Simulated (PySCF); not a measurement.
Delta-SCF ions had no search for a lower state. Excitations are Tamm–Dancoff values on a coarser integration grid. The basis has no diffuse functions, so Rydberg states are missing or too high.

**C4H8BN, SMILES `N/C=C/C(B)=C` (charge 0, multiplicity 1)**

Computed with PBE0-D4/def2-TZVP run with PySCF 2.14.0.

```yaml
HOMO: -5.66 eV
dipole_moment: 2.73 D
HOMO–LUMO gap: 4.00 eV
LUMO: -1.66 eV
S1 excitation (TDA): 3.35 eV
S1 oscillator strength: 0.050
brightest of the four lowest singlets (TDA): 5.57 eV
T1 excitation (TDA): 2.21 eV
S1–T1 gap (TDA): 1.14 eV
vertical ionisation energy (Delta-SCF): 7.55 eV
total_energy: -236.5814 Ha
cost: around 7 core-minutes (rough)
```

```xyz
14

B     -1.5160    -1.2835     0.0482
C     -1.0145     0.1619     0.2395
C     -1.9796     1.0926     0.4231
C      0.3888     0.5425     0.2423
C      1.4107    -0.3077     0.0566
N      2.7359     0.0352    -0.0216
H     -2.6956    -1.4851     0.0545
H     -0.7841    -2.2203    -0.1031
H     -3.0262     0.8145     0.4232
H     -1.7501     2.1454     0.5770
H      0.6155     1.5978     0.3969
H      1.2139    -1.3628    -0.1011
H      2.9939     0.9500     0.3100
H      3.4075    -0.6805     0.1928
```
